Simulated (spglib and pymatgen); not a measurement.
```cif
data_Cl96Os8Se16
_chemical_formula_sum 'Os8 Se16 Cl96'
_space_group_name_H-M_alt 'Fdd2'
_space_group_IT_number 43
_space_group_name_Hall 'F 2 -2d'
_cell_length_a 12.29922
_cell_length_b 13.00592
_cell_length_c 22.02566
_cell_angle_alpha 90.000
_cell_angle_beta 90.000
_cell_angle_gamma 90.000
loop_
_atom_site_label
_atom_site_type_symbol
_atom_site_symmetry_multiplicity
_atom_site_Wyckoff_symbol
_atom_site_fract_x
_atom_site_fract_y
_atom_site_fract_z
_atom_site_occupancy
Os1 Os 8 a 0.00000 0.00000 0.41520 1
Se1 Se 16 b 0.25450 0.02150 0.24810 1
Cl1 Cl 16 b 0.35750 0.07610 0.17320 1
Cl2 Cl 16 b 0.13200 0.14510 0.24210 1
Cl3 Cl 16 b 0.13990 0.17410 0.59160 1
Cl4 Cl 16 b 0.14170 0.17470 0.74120 1
Cl5 Cl 16 b 0.11210 0.16820 0.07160 1
Cl6 Cl 16 b 0.10970 0.14850 0.41810 1
```

Q: Compute the powder pattern for Cu Kα radiation (λ = 1.54184 Å).

A: Simulated powder pattern, Cu Kα, λ = 1.54184 Å (kinematic, ideal powder, no thermal factors, no anomalous dispersion; the 30 strongest lines at most, above 1 %, up to 2θ = 90°):

```tsv
2θ (°)	d (Å)	I/Imax (%)	hkl
10.68	8.281	72	(111)
15.62	5.673	44	(113)
15.83	5.600	35	(022)
16.10	5.506	21	(004)
16.51	5.369	100	(202)
22.11	4.020	35	(131)
22.50	3.951	19	(115)
23.10	3.850	14	(311)
24.93	3.572	14	(133)
25.68	3.470	44	(224)
25.82	3.451	7.3	(313)
30.28	2.952	9.7	(331)
31.11	2.874	20	(240)
31.54	2.836	42	(226)
32.18	2.781	21	(242)
33.24	2.695	6.3	(422)
38.40	2.344	14	(228)
40.37	2.234	24	(440)
40.71	2.216	43	(426)
43.65	2.074	6.7	(2 0 10)
46.18	1.966	7.0	(355)
47.44	1.917	8.8	(264)
48.79	1.867	20	(066)
49.47	1.842	10	(624)
49.67	1.835	11	(0 0 12)
53.50	1.713	9.0	(642)
56.03	1.641	6.4	(268)
57.85	1.594	8.2	(628)
65.86	1.418	9.5	(4 4 12)
81.03	1.187	6.5	(866)
```

Coordinates from mp-582444 of the Materials Project (computed, not measured). Worked out with spglib and pymatgen to 0.01 Å.
